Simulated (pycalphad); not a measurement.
An equivalent pycalphad script:

```python
from pycalphad import Database, equilibrium, calculate, variables as v
import numpy as np
db = Database('COST507.tdb')
comps = ['SN', 'ZN', 'VA']
phases = ['BCT_A5', 'HCP_ZN', 'LIQUID']
eq = equilibrium(db, comps, phases, {v.X('ZN'): 0.5265, v.T: np.arange(900, 299, -20), v.P: 101325, v.N: 1}, output=['HM', 'SM'])
```

All values are pycalphad results on the COST 507 light-alloy database (1999) (1 atm), not direct measurements. The database dates from 1999; later assessments differ in places, in temperatures and in the compounds included. Amounts are mole fractions of atoms.

Results at three of the temperatures:

```
T = 900.00 K, P = 101325 Pa, N = 1 mol of atoms
G = -60220 J/mol, H = 27407 J/mol, S = 97.36 J/(mol K)  (SER reference)
chemical potentials (J/mol): Sn -67654, Zn -53535
phase             fraction      x(Sn)      x(Zn)
LIQUID              1.0000     0.4735     0.5265
```

```
T = 780.00 K, P = 101325 Pa, N = 1 mol of atoms
G = -48770 J/mol, H = 24069 J/mol, S = 93.38 J/(mol K)  (SER reference)
chemical potentials (J/mol): Sn -55378, Zn -42827
phase             fraction      x(Sn)      x(Zn)
LIQUID              1.0000     0.4735     0.5265
```

```
T = 640.00 K, P = 101325 Pa, N = 1 mol of atoms
G = -36068 J/mol, H = 20191 J/mol, S = 87.91 J/(mol K)  (SER reference)
chemical potentials (J/mol): Sn -41672, Zn -31029
phase             fraction      x(Sn)      x(Zn)
LIQUID              1.0000     0.4735     0.5265
```

Changes of the phase set, refined by bisection:

```json
[
 {"T (K)": "613.6", "phases above": "liquid", "phases below": "hcp (Zn) + liquid"},
 {"T (K)": "471.7", "phases above": "hcp (Zn) + liquid", "phases below": "bct (Sn) + hcp (Zn)"}
]
```
